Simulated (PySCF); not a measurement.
Gas-phase reaction: 3 BH2Cl ⇌ BCl3 + 2 BH3

Computed with PySCF (xtb for GFN2) and rigid-rotor harmonic-oscillator thermochemistry at 1 bar. † marks an energy on the PBE0/def2-TZVP geometry and frequencies; other levels use their own. 6-31G* has spherical d functions here. All species are closed-shell singlets. B3LYP is the form with VWN-RPA correlation. BH2Cl: computed as isolated molecules; such fragments, hydroxides, amides, oligomers or adducts are transient or little studied in the gas. The harmonic model lacks anharmonicity and excited electronic states, which grow with temperature; levels with a mode under 35 cm⁻¹ are left out.

| level | ΔE electronic, kJ | ΔH°(298 K), kJ | ΔS°(298 K), J/K | ΔG°(600 K), kJ |
|---|---|---|---|---|
| B3LYP/def2-TZVP† | 48 | 43 | -37 | 64 |
| BLYP/def2-TZVP† | 51 | 45 | -37 | 66 |
| GFN2-xTB | 86 | 81 | -31 | 98 |
| HF/6-31G* | 52 | 44 | -38 | 66 |
| HF/def2-TZVP† | 45 | 40 | -37 | 61 |
| M06-2X/def2-TZVP† | 44 | 39 | -37 | 59 |
| PBE/def2-SVP | 44 | 39 | -36 | 59 |
| PBE/def2-TZVP† | 48 | 43 | -37 | 63 |
| PBE0/def2-QZVP† | 46 | 41 | -37 | 61 |
| PBE0/def2-SVP† | 41 | 36 | -37 | 57 |
| PBE0/def2-TZVP | 45 | 40 | -37 | 61 |
ΔH° is lowest at PBE0/def2-SVP† and highest at GFN2-xTB. No reference value is set beside these.
